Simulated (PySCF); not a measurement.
Gas-phase reaction: H2 + 6 AlCl2OH → 4 AlCl3.H2O + Al2O2

Method: PySCF energies plus ideal-gas RRHO corrections (1 bar). S°(298 K) at PBE0/def2-TZVP differs from the NASA 1993 table for Al2O2 (-11 J/mol/K); whether the harmonic model or the table's entry is off was not settled. † marks an energy on the PBE0/def2-TZVP geometry and frequencies; other levels use their own. 6-31G* has spherical d functions here. All species are closed-shell singlets. B3LYP is the form with VWN-RPA correlation. Adducts (AlCl3.H2O) have no counterpoise correction, and HF, PBE, BLYP, B3LYP and PBE0 lack dispersion. AlCl2OH, AlCl3.H2O: computed as isolated molecules; such fragments, hydroxides, amides, oligomers or adducts are transient or little studied in the gas. The harmonic model lacks anharmonicity and excited electronic states, which grow with temperature; levels with a mode under 35 cm⁻¹ are left out. Strong static correlation: Al2O2. Soft modes under 120 cm⁻¹ make the harmonic entropy rough for AlCl3.H2O.

ΔH° and ΔS° at 298 K: B3LYP/def2-TZVP† 276 kJ, -291 J/K; BLYP/def2-TZVP† 272 kJ, -291 J/K; HF/6-31G* 321 kJ, -289 J/K.

Problem. With the heat capacities included, give log10 K (1 bar) at 500, 600, 1000, 1200, 1800 K from B3LYP/def2-TZVP†, BLYP/def2-TZVP†, HF/6-31G*.

Solution. 
```csv
T (K),B3LYP/def2-TZVP†,BLYP/def2-TZVP†,HF/6-31G*
500,-44.0,-43.6,-48.6
600,-39.2,-38.8,-43.0
1000,-29.5,-29.3,-31.8
1200,-27.0,-26.9,-28.9
1800,-22.8,-22.7,-24.1
```
